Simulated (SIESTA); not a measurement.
SIESTA 5.4.2, DFT, PBE, numerical atomic orbitals DZP, PseudoDojo PBE standard norm-conserving (rewritten from UPF to PSML): TiC, long cell, atoms displaced (from the phase in space group 225, mp-631) (C5Ti5), 10 atoms. Basis and mesh were picked for this test and aren't claimed converged.

| Item | Result |
|---|---|
| cell | 3.06, 3.06, 15.31 Å; 60, 60, 60° |
| distance to the nearest atom | 2.07 to 2.15 Å |
| task | scf |
| k mesh | 6×6×2 |
| PAO.BasisSize | DZP |
| PAO.EnergyShift | 0.01 Ry |
| MeshCutoff | 300 Ry |
| ElectronicTemperature | 300 K |
| MaxSCFIterations | 200 |
| SCF.DM.Tolerance | 0.0001 |
| Diag.ParallelOverK | true |
| SolutionMethod | diagon (default) |
| Diag.Algorithm | Divide-and-Conquer (default) |
| SCF.H.Tolerance | 0.001 eV (default) |
| k-points | 46 |
| basis orbitals | 160 |
| electrons | 80 |
| real-space mesh | 30×30×144 |

Settings of this run: SCF.Mixer.Method = Pulay, SCF.Mixer.Weight = 0.25, SCF.Mixer.History = 3, SCF.Mixer.Variant = stable, SCF.Mix = Hamiltonian, SCF.Mixer.Restart = 0; 2 ranks.

| iteration | FreeEng (eV) | dDmax | dHmax (eV) |
|---|---|---|---|
| 1 | -8856.071891 | 1.745175 | 16.106761 |
| 2 | -8890.650154 | 0.533428 | 17.242629 |
| 3 | -8895.702721 | 0.131695 | 10.562787 |
| 4 | -8899.076087 | 0.057969 | 1.452569 |
| 5 | -8899.134061 | 0.014838 | 0.834110 |
| 6 | -8899.145553 | 0.012526 | 0.974586 |
| 7 | -8899.164234 | 0.005373 | 0.403032 |
| 8 | -8899.167792 | 0.005216 | 0.560242 |
| 9 | -8899.174695 | 0.004878 | 0.205765 |
| 10 | -8899.176958 | 0.003900 | 0.174678 |
| 11 | -8899.177796 | 0.001977 | 0.099796 |
| 12 | -8899.178086 | 0.001965 | 0.121742 |
| 13 | -8899.178470 | 0.001060 | 0.068350 |
| 14 | -8899.178598 | 0.001159 | 0.064429 |
| 15 | -8899.178691 | 0.000519 | 0.038054 |
| 16 | -8899.178748 | 0.000689 | 0.031628 |
| 17 | -8899.178751 | 0.000223 | 0.027680 |
| 18 | -8899.178775 | 0.000388 | 0.018645 |
| 19 | -8899.178780 | 0.000157 | 0.012578 |
| 20 | -8899.178785 | 0.000174 | 0.009304 |
| 21 | -8899.178788 | 0.000129 | 0.004561 |
| 22 | -8899.178789 | 0.000122 | 0.005005 |
| 23 | -8899.178789 | 0.000058 | 0.002866 |
| 24 | -8899.178790 | 0.000076 | 0.002603 |
| 25 | -8899.178790 | 0.000035 | 0.001637 |
| 26 | -8899.178790 | 0.000048 | 0.001373 |
| 27 | -8899.178790 | 0.000024 | 0.001189 |
| 28 | -8899.178790 | 0.000027 | 0.000791 |

It converged after 28 SCF iterations.

Q: The cycle is slow. Which setting should be changed?

A: This is not unique; one that fits is SCF.Mixer.History = 10 (14 SCF iterations) or SCF.Mixer.History = 20 (14 SCF iterations) or SCF.Mixer.History = 6 (15 SCF iterations), all else kept. The first change moves the result by: energy equal as printed, forces (largest component) 0.11 meV/Å, pressure 0.0011 GPa. Counts are of single runs.
